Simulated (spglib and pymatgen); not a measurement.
Here is the system:

```
Pr2Ir2O7
1.0
    0.00000     5.23039     5.23039
    5.23039     0.00000     5.23039
    5.23039     5.23039     0.00000
Pr Ir O
4 4 14
Direct
  0.12500   0.12500   0.62500
  0.12500   0.62500   0.12500
  0.12500   0.12500   0.12500
  0.62500   0.12500   0.12500
  0.62500   0.62500   0.62500
  0.12500   0.62500   0.62500
  0.62500   0.62500   0.12500
  0.62500   0.12500   0.62500
  0.95605   0.54395   0.54395
  0.29395   0.70605   0.29395
  0.54395   0.95605   0.95605
  0.70605   0.29395   0.70605
  0.54395   0.95605   0.54395
  0.29395   0.29395   0.70605
  0.95605   0.54395   0.95605
  0.70605   0.70605   0.29395
  0.54395   0.54395   0.95605
  0.70605   0.29395   0.29395
  0.95605   0.95605   0.54395
  0.29395   0.70605   0.70605
  0.25000   0.25000   0.25000
  0.00000   0.00000   0.00000
```

Question: Determine the space group and list the independent atoms.

Answer: Cubic, point group m-3m, Pearson symbol cF88; the primitive cell holds 22 atoms. Sites, in one of the equivalent choices of origin:

Space group Fd-3m, origin choice 1 (No. 227); a = b = c = 10.461 Å, α = β = γ = 90.00°

| atom | site | symmetry | x | y | z |
|---|---|---|---|---|---|
| Pr | 16d | .-3m | 0.6250 | 0.6250 | 0.6250 |
| Ir | 16c | .-3m | 0.1250 | 0.1250 | 0.1250 |
| O | 48f | 2.mm | 0.0000 | 0.0000 | 0.2061 |
| O | 8b | -43m | 0.5000 | 0.5000 | 0.5000 |

Structure: Materials Project mp-558448, relaxed with DFT. Analysis: spglib and pymatgen, 0.01 Å.
